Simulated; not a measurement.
**zigzag graphene nanoribbon (N = 6, F edges): bands by functional and under strain**

Wanted: the relaxed geometry and the bands of the zigzag graphene nanoribbon (N = 6, F edges).

Program: an electronic-structure code. Level of theory: DFT PBE, plane waves, PAW; relaxation of a wire's period, in the first sound run; inputs show where later runs differ. Results are calculated unless marked as measured.

### Step 1. The starting structure

The cell holds 14 atoms: 2 F and 12 C. Its edges and angles: a = 21.020 Å, b = 7.000 Å, c = 2.460 Å, α = 90.0°, β = 90.0°, γ = 90.0°. Vacuum lies along a and b. The structure's axis is c.

### Step 2. Relaxation of atoms and period

Band widths follow the bond lengths, so the wire is relaxed first. The atoms and the third cell vector are free; the box across stays fixed as vacuum. Moments are seeded so that a magnetic state can form if it lies lower. A Fermi-Dirac smearing is set since the result may be a metal. The pressure printed is a third of the stress's trace over the whole box, vacuum included; only the stress along the axis is relaxed.

Input file input.yaml:

```yaml
crystal:
  lattice:
    - [21.02, 0.0, 0.0]
    - [0.0, 7.0, 0.0]
    - [0.0, 0.0, 2.4595121467]
  atoms:
    - { symbol: F, position: [0.166508088, 0.5, 0.0] }
    - { symbol: C, position: [0.229781161, 0.5, 0.0], spin: 0.5 }
    - { symbol: C, position: [0.36489058, 0.5, 0.0] }
    - { symbol: C, position: [0.43244529, 0.5, 0.0] }
    - { symbol: C, position: [0.56755471, 0.5, 0.0] }
    - { symbol: C, position: [0.63510942, 0.5, 0.0] }
    - { symbol: C, position: [0.770218839, 0.5, 0.0], spin: -0.5 }
    - { symbol: F, position: [0.833491912, 0.5, 0.0] }
    - { symbol: C, position: [0.263558516, 0.5, 0.5] }
    - { symbol: C, position: [0.331113225, 0.5, 0.5] }
    - { symbol: C, position: [0.466222645, 0.5, 0.5] }
    - { symbol: C, position: [0.533777355, 0.5, 0.5] }
    - { symbol: C, position: [0.668886775, 0.5, 0.5] }
    - { symbol: C, position: [0.736441484, 0.5, 0.5] }
magnetization:
  spin_polarized: true
kpoints:
  mp_grid: { grid: [1, 1, 33] }
scf:
  occupations: { method: fermi_dirac, width: 0.05 }
hamiltonian:
  xc: pbe
relax:
  cell: { fix: [a, b, alpha, beta, gamma] }
  max_steps: 60
```

Run with:

```sh
$ dft run input.yaml --threads 4 --pin off --max-ram 16384MiB --backend cpu --events-out ev --progress --plain --runs-dir out
```

Numbers of over 12 decimals in the logs are rounded to 6 here.

Output:

```text
Engine: dft, x86_64-unknown-linux-gnu
Pseudopotentials: kind: paw
Pseudopotential: F, paw, valence charge 7, recommended cutoff 420 eV (normal), F.paw
Pseudopotential: C, paw, valence charge 4, recommended cutoff 420 eV (normal), C.paw
Functional definition: PBE
  parameter kappa = 0.804
  parameter beta = 0.066725
  exchange = pbe_x(kappa = kappa, mu = beta*pi^2/3)
  correlation = pbe_c(beta = beta)
Crystal: 14 atoms, lattice volume = 361.893 Å³
Basis set: ecut = 420 eV, 7025 PW (Γ), exchange–correlation on 288×96×36 points (8 copies of the dense FFT grid, shifted against one another)
Bands: 46, of which v1, the nominal top of the filled ones, is band 31 counted from 1 (30 counted from 0)
Symmetry: 4 space group operations
Space group: Pmm2 (ITA 25), of the structure as read, at distance tolerance 7.1e-5 Å
Magnetic group: BNS 47.251 (UNI 349), of the structure as read, at distance tolerance 7.1e-5 Å
k-points: 17 of 33
Non-local potential: F, projectors of the file, l = 0: 2, l = 1: 2, l = 2: 1
Non-local potential: C, projectors of the file, l = 0: 2, l = 1: 2, l = 2: 1
PAW form: soft (Blöchl's): semilocal exchange-correlation on the pseudo side does not see the compensation charge
PAW one-centre angular grid: F, 110 points (default); XC on 64 Gauss nodes
PAW one-centre angular grid: C, 110 points (default); XC on 64 Gauss nodes
Initial density: superposition of atomic densities (neutral atoms: chi_scale 0, normalization atom)
Starting moments: Σ|m| = 1 μB on 2 of 14 sites
Starting magnetic order: antiferromagnet; an inversion exchanges its spin sublattices: spin-degenerate at every k-point
Initial wavefunctions: pseudopotential atomic-orbital guess
Functional: x = pbe(κ = 0.804, μ = 0.219515), c = pbe(β = 0.066725)
SCF iter   1: F=—  HF=-4632.434846 eV  |F-HF|=—  |Δ(HF+E_count)|=         —  Δρ=3.87e-2 (↑3.87e-2 ↓3.87e-2)  dr2=2.02e1  dr2_m=1.05e-1  M=-0.000 μB ∫|m|=0.329 μB  β_m=0.30  ethr=3.10e-3  ⟨swp⟩=6.3  Hψ=6946  notcnv=0  defer=96
preconditioner: auto → Resta (q_TF=auto, 2.033 Å⁻¹)  ε∞=1.9  [insulator: Δε(μ)=0.127 eV  Ē_g=15.734 eV  σ=0.050 eV  W_gap=0.55  n_scr=52 (ndim 8)  ℏωp=14.9 eV  f_vac=0.572  D(μ)=1.74/eV (n_scr^D=8)  ε∞_Penn≈1.9  vacuum switching on, ρ_ref=1.8e-2 e/Å³]
spin=Collinear: Resta preconditioning applied to the charge; magnetization (m = ρ↑ − ρ↓) channel mixes plain (no charge-response kernel on spin).
SCF iter   2: F=—  HF=-4628.064745 eV  |F-HF|=—  |Δ(HF+E_count)|=    4.37e0  Δρ=2.52e-2 (↑2.52e-2 ↓2.52e-2)  dr2=7.59e0  dr2_m=3.89e-2  M=0.000 μB ∫|m|=0.577 μB  β_m=0.30  ethr=3.10e-3  ⟨swp⟩=3.0  Hψ=3158  notcnv=0  defer=298
SCF iter   3: F=—  HF=-4625.956664 eV  |F-HF|=—  |Δ(HF+E_count)|=    2.11e0  Δρ=1.26e-2 (↑1.26e-2 ↓1.26e-2)  dr2=2.21e0  dr2_m=2.14e-2  M=0.001 μB ∫|m|=0.538 μB  β_m=0.30  ethr=3.10e-3  ⟨swp⟩=2.8  Hψ=3116  notcnv=0  defer=284
SCF iter   4: F=—  HF=-4625.333135 eV  |F-HF|=—  |Δ(HF+E_count)|=   6.24e-1  Δρ=3.99e-3 (↑3.97e-3 ↓3.99e-3)  dr2=7.28e-2  dr2_m=1.29e-2  M=-0.000 μB ∫|m|=0.640 μB  β_m=0.30  ethr=3.10e-3  ⟨swp⟩=3.0  Hψ=3105  notcnv=0  defer=246
SCF iter   5: F=—  HF=-4625.339620 eV  |F-HF|=—  |Δ(HF+E_count)|=   6.48e-3  Δρ=2.40e-3 (↑2.40e-3 ↓2.33e-3)  dr2=2.15e-2  dr2_m=7.61e-3  M=0.001 μB ∫|m|=0.664 μB  β_m=1.00  ethr=1.17e-4  ⟨swp⟩=2.7  Hψ=2568  notcnv=0  defer=258
SCF iter   6: F=—  HF=-4625.354792 eV  |F-HF|=—  |Δ(HF+E_count)|=   1.52e-2  Δρ=1.02e-3 (↑7.79e-4 ↓1.02e-3)  dr2=2.73e-2  dr2_m=5.99e-4  M=-0.001 μB ∫|m|=0.723 μB  β_m=0.30  ethr=3.47e-5  ⟨swp⟩=2.6  Hψ=2418  notcnv=0  defer=258
SCF iter   7: F=—  HF=-4625.354282 eV  |F-HF|=—  |Δ(HF+E_count)|=   5.10e-4  Δρ=5.51e-4 (↑5.32e-4 ↓5.51e-4)  dr2=1.08e-3  dr2_m=6.45e-4  M=-0.000 μB ∫|m|=0.749 μB  β_m=1.00  ethr=3.47e-5  ⟨swp⟩=1.4  Hψ=1722  notcnv=0  defer=260
SCF iter   8: F=—  HF=-4625.355340 eV  |F-HF|=—  |Δ(HF+E_count)|=   1.06e-3  Δρ=2.63e-4 (↑2.63e-4 ↓2.36e-4)  dr2=2.07e-4  dr2_m=1.65e-4  M=0.000 μB ∫|m|=0.790 μB  β_m=1.00  ethr=1.75e-6  ⟨swp⟩=2.0  Hψ=2430  notcnv=0  defer=260
SCF iter   9: F=—  HF=-4625.355714 eV  |F-HF|=—  |Δ(HF+E_count)|=   3.74e-4  Δρ=1.38e-4 (↑1.38e-4 ↓1.33e-4)  dr2=3.22e-5  dr2_m=4.85e-5  M=0.000 μB ∫|m|=0.813 μB  β_m=1.00  ethr=3.33e-7  ⟨swp⟩=2.0  Hψ=2289  notcnv=0  defer=260
SCF iter  10: F=—  HF=-4625.356053 eV  |F-HF|=—  |Δ(HF+E_count)|=   3.38e-4  Δρ=7.09e-5 (↑6.88e-5 ↓7.09e-5)  dr2=3.29e-6  dr2_m=1.50e-5  M=-0.000 μB ∫|m|=0.826 μB  β_m=1.00  ethr=5.20e-8  ⟨swp⟩=2.0  Hψ=2360  notcnv=0  defer=260
SCF iter  11: F=—  HF=-4625.356030 eV  |F-HF|=—  |Δ(HF+E_count)|=   2.24e-5  Δρ=3.97e-5 (↑3.97e-5 ↓3.92e-5)  dr2=5.45e-7  dr2_m=4.96e-6  M=-0.000 μB ∫|m|=0.834 μB  β_m=0.30  ethr=5.31e-9  ⟨swp⟩=3.2  Hψ=2984  notcnv=0  defer=260
Mixer restart at iter 11: flushing history
spin-set hold released at iteration 11 (site moments contracting): the magnetisation degrees of freedom join the quasi-Newton model from the next iteration; the mixer history was flushed
SCF iter  12: F=—  HF=-4625.356096 eV  |F-HF|=—  |Δ(HF+E_count)|=   6.60e-5  Δρ=3.63e-5 (↑3.63e-5 ↓3.62e-5)  dr2=2.26e-7  dr2_m=4.27e-6  M=-0.000 μB ∫|m|=0.836 μB  β_m=0.65  ethr=8.79e-10  ⟨swp⟩=2.4  Hψ=2580  notcnv=0  defer=260
SCF iter  13: F=—  HF=-4625.356169 eV  |F-HF|=—  |Δ(HF+E_count)|=   7.31e-5  Δρ=1.92e-5 (↑1.92e-5 ↓1.80e-5)  dr2=2.68e-7  dr2_m=1.12e-6  M=0.000 μB ∫|m|=0.842 μB  β_m=0.82  ethr=3.65e-10  ⟨swp⟩=3.0  Hψ=3225  notcnv=0  defer=260
SCF iter  14: F=—  HF=-4625.356171 eV  |F-HF|=—  |Δ(HF+E_count)|=   2.03e-6  Δρ=1.35e-5 (↑8.94e-6 ↓1.35e-5)  dr2=3.13e-6  dr2_m=2.85e-7  M=-0.000 μB ∫|m|=0.844 μB  β_m=0.82  ethr=3.65e-10  ⟨swp⟩=3.2  Hψ=3074  notcnv=0  defer=260
SCF iter  15: F=—  HF=-4625.356172 eV  |F-HF|=—  |Δ(HF+E_count)|=   3.41e-7  Δρ=8.30e-6 (↑8.30e-6 ↓5.00e-6)  dr2=2.59e-6  dr2_m=6.24e-8  M=0.000 μB ∫|m|=0.845 μB  β_m=0.61  ethr=3.65e-10  ⟨swp⟩=3.1  Hψ=2761  notcnv=0  defer=260
SCF iter  16: F=—  HF=-4625.356171 eV  |F-HF|=—  |Δ(HF+E_count)|=   2.67e-7  Δρ=3.24e-6 (↑3.24e-6 ↓3.14e-6)  dr2=1.14e-7  dr2_m=3.00e-8  M=0.000 μB ∫|m|=0.846 μB  β_m=0.62  ethr=3.65e-10  ⟨swp⟩=2.2  Hψ=2344  notcnv=0  defer=260
SCF iter  17: F=—  HF=-4625.356171 eV  |F-HF|=—  |Δ(HF+E_count)|=   3.75e-8  Δρ=2.18e-6 (↑2.18e-6 ↓1.91e-6)  dr2=5.64e-8  dr2_m=9.06e-9  M=0.000 μB ∫|m|=0.846 μB  β_m=0.55  ethr=1.61e-10  ⟨swp⟩=4.0  Hψ=4455  notcnv=0
SCF iter  18: F=—  HF=-4625.356171 eV  |F-HF|=—  |Δ(HF+E_count)|=   1.26e-9  Δρ=9.78e-7 (↑9.78e-7 ↓9.52e-7)  dr2=1.47e-9  dr2_m=2.82e-9  M=0.000 μB ∫|m|=0.846 μB  β_m=0.65  ethr=9.09e-11  ⟨swp⟩=4.0  Hψ=3892  notcnv=0
[...]
Initial wavefunctions: pseudopotential atomic-orbital guess (no wavefunctions were taken with the density)
iter 1 solved again at ethr=3.78e-7 eV; its pass at ethr=3.10e-3 eV (dr2=2.35e-4 eV) is discarded
SCF iter   1: F=—  HF=-4625.429049 eV  |F-HF|=—  |Δ(HF+E_count)|=         —  Δρ=1.86e-5 (↑1.86e-5 ↓1.86e-5)  dr2=4.94e-7  dr2_m=4.96e-9  M=0.000 μB ∫|m|=0.830 μB  β_m=0.30  ethr=3.78e-7  ⟨swp⟩=7.9  Hψ=14318  notcnv=0  defer=29
preconditioner: auto → Resta (q_TF=auto, 2.031 Å⁻¹)  ε∞=2.1  [insulator: Δε(μ)=0.428 eV  Ē_g=14.367 eV  σ=0.050 eV  W_gap=0.97  n_scr=52 (ndim 8)  ℏωp=14.8 eV  f_vac=0.615  D(μ)=0.13/eV (n_scr^D=0)  ε∞_Penn≈2.1  vacuum switching on, ρ_ref=1.5e-2 e/Å³]
spin=Collinear: Resta preconditioning applied to the charge; magnetization (m = ρ↑ − ρ↓) channel mixes plain (no charge-response kernel on spin).
SCF iter   2: F=—  HF=-4625.429288 eV  |F-HF|=—  |Δ(HF+E_count)|=   2.39e-4  Δρ=1.26e-5 (↑1.26e-5 ↓1.26e-5)  dr2=2.09e-7  dr2_m=2.44e-9  M=-0.000 μB ∫|m|=0.830 μB  β_m=0.52  ethr=7.96e-10  ⟨swp⟩=2.7  Hψ=3228  notcnv=0  defer=26
SCF iter   3: F=—  HF=-4625.429422 eV  |F-HF|=—  |Δ(HF+E_count)|=   1.34e-4  Δρ=3.61e-6 (↑3.61e-6 ↓3.61e-6)  dr2=6.57e-8  dr2_m=1.90e-10  M=0.000 μB ∫|m|=0.830 μB  β_m=0.49  ethr=3.38e-10  ⟨swp⟩=3.0  Hψ=3207  notcnv=0  defer=26
SCF iter   4: F=—  HF=-4625.429438 eV  |F-HF|=—  |Δ(HF+E_count)|=   1.60e-5  Δρ=1.03e-6 (↑1.03e-6 ↓9.57e-7)  dr2=3.49e-8  dr2_m=4.68e-11  M=-0.000 μB ∫|m|=0.830 μB  β_m=0.40  ethr=1.06e-10  ⟨swp⟩=2.0  Hψ=2113  notcnv=0  defer=26
SCF iter   5: F=—  HF=-4625.429439 eV  |F-HF|=—  |Δ(HF+E_count)|=   1.14e-6  Δρ=5.09e-7 (↑4.94e-7 ↓5.09e-7)  dr2=2.21e-9  dr2_m=2.02e-11  M=0.000 μB ∫|m|=0.830 μB  β_m=0.49  ethr=5.62e-11  ⟨swp⟩=1.7  Hψ=1643  notcnv=0  defer=26
SCF iter   6: F=—  HF=-4625.429442 eV  |F-HF|=—  |Δ(HF+E_count)|=   2.85e-6  Δρ=1.99e-7 (↑1.99e-7 ↓1.91e-7)  dr2=9.42e-10  dr2_m=5.05e-12  M=-0.000 μB ∫|m|=0.830 μB  β_m=0.43  ethr=3.57e-12  ⟨swp⟩=3.0  Hψ=3058  notcnv=0  defer=26
iter 7 met the thresholds in force, and the SCF goes on: an eigenvalue changes by 0.06 meV, over its tolerance of 0.05 meV (output.eigenvalues, Limitations)
SCF iter   7: F=-4625.429442 eV  HF=-4625.429442 eV  |F-HF|=4.63e-9  |Δ(HF+E_count)|=   6.94e-9  Δρ=6.33e-8 (↑6.33e-8 ↓6.09e-8)  dr2=2.63e-11  dr2_m=2.91e-12  M=-0.000 μB ∫|m|=0.830 μB  β_m=0.49  ethr=1.00e-12  ⟨swp⟩=2.9  Hψ=5746  notcnv=0
iter 8 met the thresholds in force, and the SCF goes on: an eigenvalue changes by 0.06 meV, over its tolerance of 0.05 meV (output.eigenvalues, Limitations)
SCF iter   8: F=-4625.429442 eV  HF=-4625.429442 eV  |F-HF|=4.63e-9  |Δ(HF+E_count)|=  8.19e-12  Δρ=3.33e-8 (↑3.18e-8 ↓3.33e-8)  dr2=4.19e-12  dr2_m=1.64e-12  M=-0.000 μB ∫|m|=0.830 μB  β_m=1.00  ethr=1.00e-12  ⟨swp⟩=2.9  Hψ=4436  notcnv=0
Mixer restart at iter 8: flushing history
SCF iter   9: F=-4625.429442 eV  HF=-4625.429442 eV  |F-HF|=1.55e-11  |Δ(HF+E_count)|=   4.71e-9  Δρ=1.92e-8 (↑1.92e-8 ↓1.82e-8)  dr2=1.24e-11  dr2_m=4.13e-13  M=-0.000 μB ∫|m|=0.830 μB  ethr=1.00e-12  ⟨swp⟩=2.8  Hψ=4995  notcnv=0
SCF 6 converged in 9 iterations: F = -4625.429442 eV  dr2 = 1.24e-11
relax step   6: F+E_penalty+E_count = -4625.42944159 eV  Δ(F+E_penalty+E_count) = -2.728e-3 eV  max|allowed force component| = 1.829e-3 eV/Å  Δτ_max = 0.0000 Å  P = +0.050 GPa  Ω = 363.799 Å³  fix = [a, b, alpha, beta, gamma]  reactions: a +0.014, b +0.103 GPa  stress off target by 3.31e-2 GPa on what of the cell is left free  SCF on the basis re-selected at this cell (its energy is not comparable with the rows above)  (9 SCF iters)
basis re-selected at this cell: Δ(F+E_penalty+E_count) = -2.728e-3 eV, ΔP = +0.013 GPa vs the last step (what re-selecting the basis moved, of the pressure what is left beyond the Pulay correction that the steps carried, after the strain that the cell walked since its last selection, with what the two solves' SCF thresholds leave and, on support functions, any second-order correction that the steps lacked; it is no m [...]
SCF converged after 9 iterations
an eigenvalue changed by more than its tolerance at an iteration that met the thresholds in force, so the SCF went on 2 times, its first undamped step at iteration 8: the last check found none over its tolerance
Magnetization: -0.0000 μB (31.0000 up, 31.0000 down)
Absolute magnetization: 0.8304 μB (∫|ρ↑−ρ↓|, with the PAW one-centre terms)
Spin contamination: 0.2551 ħ² per cell (⟨S²⟩ above its minimum at these occupations)
Per-site moments (μB) at R_I (Å): [(0.025867, 0.552395), (0.079966, 0.552395), (-0.011583, 0.586912), (0.011771, 0.587657), (-0.011771, 0.587657), (0.011583, 0.586912), (-0.079966, 0.552395), (-0.025867, 0.552395), (-0.020855, 0.580296), (0.027994, 0.586912), (-0.00870133, 0.587657), (0.00870133, 0.587657), (-0.027994, 0.586912), (0.020855, 0.580296)]
Free energy (F): -4625.429442 eV
Harris-Foulkes:  -4625.429442 eV  (|F-HF|=1.55e-11)
Internal energy: -4625.427507 eV  (E = F + TS)
E sigma→0 (E₀):  -4625.428474 eV
Entropy (-TS):   -0.001934 eV (-0.138 meV/atom)
Fermi energy:    -0.619386 eV
--- Per-component energies (eV) ---
  E_band       = -667.568144
  E_kinetic    = 1498.424724
  E_local      = -11821.294302  (includes V_loc(G=0)·N_el)
  E_nonlocal   = 473.361493
  E_hartree    = 5153.998008
  E_xc         = -731.987306
  E_vxc        = -912.942032  (∫ρ·V_xc dr)
  E_paw        = -1592.640050  (= ΣΔE_a)
  E_vpaw       = -213.118113  (= ΣTr[D̂ρ^β])
  E_aug_tail   = 0.004160  (compensation charges beyond the density's cutoff)
  E_ewald      = 2394.705765
  E_smearing   = -0.001934  (= −TS)
  E_closure    = 0.000000  (closes the sum)
  Σ components = -4625.429442   (vs F -4625.429442, Δ=0.00e0)
--- Forces (eV/Å), atoms counted from 1 ---
  atom   1  F     -0.00181534     0.00000000    -0.00000000
  atom   2  C     -0.00049084     0.00000000    -0.00000000
  atom   3  C     -0.00131154     0.00000000    -0.00000000
  atom   4  C     -0.00029155     0.00000000    -0.00000000
  atom   5  C      0.00027957    -0.00000000     0.00000000
  atom   6  C      0.00130852    -0.00000000     0.00000000
  atom   7  C      0.00049457    -0.00000000     0.00000000
  atom   8  F      0.00182906    -0.00000000     0.00000000
  atom   9  C      0.00111303    -0.00000000     0.00000000
  atom  10  C     -0.00054068     0.00000000    -0.00000000
  atom  11  C      0.00050395    -0.00000000     0.00000000
  atom  12  C     -0.00051428     0.00000000    -0.00000000
  atom  13  C      0.00054477    -0.00000000     0.00000000
  atom  14  C     -0.00110940     0.00000000    -0.00000000
  max |Σ_I F_I| component: 1.52e-7 eV/Å
--- Stress (GPa, compression-positive) ---
        0.013972       0.000000      -0.000000
        0.000000       0.102828      -0.000000
       -0.000000      -0.000000       0.033058
  P = ⅓ Tr σ = 0.0500 GPa (0.500 kbar)
--- Relaxed structure (5 steps of the walk, 5 accepted, 1 SCFs on fresh bases) ---
  F+E_penalty+E_count = -4625.42944159 eV   max|allowed force component| = 1.829e-3 eV/Å   (the final SCF, on the basis selected at the relaxed cell)
  cell:  # Å, volume = 363.7988 Å³
    - [21.02, 0, 0]
    - [0, 7.0, 0]
    - [0, 0, 2.472467]
  atoms:
    - { symbol: F, position: [0.166557, 0.500000, 0] }
    - { symbol: C, position: [0.230265, 0.500000, 0] }
    - { symbol: C, position: [0.364254, 0.500000, 0.0] }
    - { symbol: C, position: [0.432319, 0.500000, 0.0] }
    - { symbol: C, position: [0.567681, 0.500000, 0.0] }
    - { symbol: C, position: [0.635746, 0.500000, 0] }
    - { symbol: C, position: [0.769735, 0.500000, 0] }
    - { symbol: F, position: [0.833443, 0.500000, 0] }
    - { symbol: C, position: [0.262205, 0.500000, 0.5] }
    - { symbol: C, position: [0.330745, 0.500000, 0.5] }
    - { symbol: C, position: [0.466002, 0.500000, 0.5] }
    - { symbol: C, position: [0.533998, 0.500000, 0.5] }
    - { symbol: C, position: [0.669255, 0.500000, 0.5] }
    - { symbol: C, position: [0.737795, 0.500000, 0.5] }
```

Wall time 1.7 min (4 threads of Intel Xeon Platinum 8259CL at 2.50GHz (Skylake/Cascade Lake), shared host); peak memory 1 GiB; 6.3 min of CPU time.

The steps of the relaxation:

| step | energy less that of the first step (eV) | largest force component (eV/Å) | pressure (GPa) | volume (Å³) |
| --- | --- | --- | --- | --- |
| 1 | 0.0000 | 1.8228 | 0.66 | 361.89 |
| 2 | -0.0557 | 0.8643 | 0.24 | 363.44 |
| 3 | -0.0705 | 0.0813 | 0.13 | 363.49 |
| 4 | -0.0703 | 0.0214 | -0.01 | 363.91 |
| 5 | -0.0705 | 0.0018 | 0.04 | 363.80 |
| 6* | -0.0733 | 0.0018 | 0.05 | 363.80 |

Relaxation steps marked * repeat the geometry before them on a plane-wave basis chosen anew for their cell, so energy and pressure can jump there.

The run keeps the 4 symmetry operations that it works with, so distortions that break them were not tested.

| cell as run | before | after | change |
| --- | --- | --- | --- |
| c (Å) | 2.460 | 2.472 | +0.5 % |

The atoms that moved most (Å, along periodic axes as changes of fractional coordinates times the final cell, across vacuum about the mean position):

| atom | dx | dy | dz | length |
| --- | --- | --- | --- | --- |
| C9 | -0.028 | 0.000 | 0.000 | 0.028 |
| C14 | 0.028 | 0.000 | 0.000 | 0.028 |
| C6 | 0.013 | 0.000 | 0.000 | 0.013 |
| C3 | -0.013 | 0.000 | 0.000 | 0.013 |
| C7 | -0.010 | 0.000 | 0.000 | 0.010 |
| C2 | 0.010 | 0.000 | 0.000 | 0.010 |
| C10 | -0.008 | 0.000 | 0.000 | 0.008 |
| C13 | 0.008 | 0.000 | 0.000 | 0.008 |

This step gave:

| Property | Result |
| --- | --- |
| energy at zero smearing | -4625.4285 eV |
| absolute moment | 0.8304 μB |
| cell length along the wire | 2.472 Å |

The cell's length comes to 2.472 Å with an absolute moment of 0.83 μB a cell.

[end of part 1 of 3]

[Logs are printed without paths, hosts, clocks, repeated set-up lines and the standing remarks that a program may print on its own settings, such as how far it seeks lower states.]

[Hosts, paths, dates, database ids (printed as entryN), source tags and the programs' standing remarks are cut or masked in the printed files.]
